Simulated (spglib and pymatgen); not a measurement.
Zr5Ga3 in P6₃/mcm

Space group P6₃/mcm (No. 193); a = 8.090 Å, b = 8.090 Å, c = 5.770 Å, α = 90.00°, β = 90.00°, γ = 120.00°

```csv
atom,site,symmetry,x,y,z
Zr,4d,3.2,0.3333,0.6667,0.0000
Zr,6g,m2m,0.2427,0.2427,0.2500
Ga,6g,m2m,0.6075,0.6075,0.2500
```

Question: Describe the stacking of atomic layers parallel to (001) and the surface mesh of an ideal cut.

Answer: Surface mesh 8.090 Å × 8.090 Å, angle 120.0°, area 56.68 Å². The stacking repeats (up to a lateral shift) every 5.770 Å. Layers (atoms within 0.1 Å grouped), per mesh:

```tsv
layer	height (Å)	atoms	gap to next (Å)
1	0.00	Ga3 Zr3	1.44
2	1.44	Zr2	1.44
3	2.88	Ga3 Zr3	1.44
4	4.33	Zr2	1.44
```

The structure is the DFT-relaxed one (GGA, GGA+U or r2SCAN) of Materials Project entry mp-1106169. By spglib and pymatgen, symprec 0.01 Å.
